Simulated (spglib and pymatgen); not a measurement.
Ca₂MnAlO₅ in Ima2

```cif
data_Al4Ca8Mn4O20
_chemical_formula_sum 'Ca8 Mn4 Al4 O20'
_space_group_name_H-M_alt 'Ima2'
_space_group_IT_number 46
_space_group_name_Hall 'I 2 -2a'
_cell_length_a 14.84072
_cell_length_b 5.61679
_cell_length_c 5.35093
_cell_angle_alpha 90.000
_cell_angle_beta 90.000
_cell_angle_gamma 90.000
loop_
_atom_site_label
_atom_site_type_symbol
_atom_site_symmetry_multiplicity
_atom_site_Wyckoff_symbol
_atom_site_fract_x
_atom_site_fract_y
_atom_site_fract_z
_atom_site_occupancy
Ca1 Ca 8 c 0.61166 0.03003 0.01044 1
Mn1 Mn 4 a 0.00000 0.00000 0.49899 1
Al1 Al 4 b 0.25000 0.42677 0.03718 1
O1 O 4 b 0.25000 0.35460 0.36962 1
O2 O 8 c 0.64857 0.07318 0.46587 1
O3 O 8 c 0.01457 0.25380 0.25082 1
```

Question: Do the factor-group analysis of the Γ-point phonons.

Answer: Point group mm2, 18 atoms in the primitive cell, 54 modes. Γ = 14A1 + 12A2 + 13B1 + 15B2. Acoustic: A1 + B1 + B2. IR active: 13A1 + 12B1 + 14B2. Raman active: 13A1 + 12A2 + 12B1 + 14B2. Silent: none. (Labels as in phonopy's character tables, standard setting.)

Question: State what symmetry allows for the dielectric, piezoelectric and elastic tensors.

Answer: 
```
Quantity                                                                                Value
------------------------  -------------------------------------------------------------------
Point group                                                                               mm2
Centre of inversion                                                                        no
Chiral (Sohncke) group                                                                     no
Spontaneous polarisation                                                allowed, components z
Dielectric tensor                                       3 independent; non-zero ε11, ε22, ε33
Piezoelectric tensor                          5 independent; non-zero d15, d24, d31, d32, d33
Elastic tensor            9 independent; non-zero C11, C12, C13, C22, C23, C33, C44, C55, C66
```

(Cartesian frame: a along x, b in the xy plane; Voigt indices.)

Coordinates from mp-18907 of the Materials Project (computed, not measured). (spglib and pymatgen; tolerance 0.01 Å.)
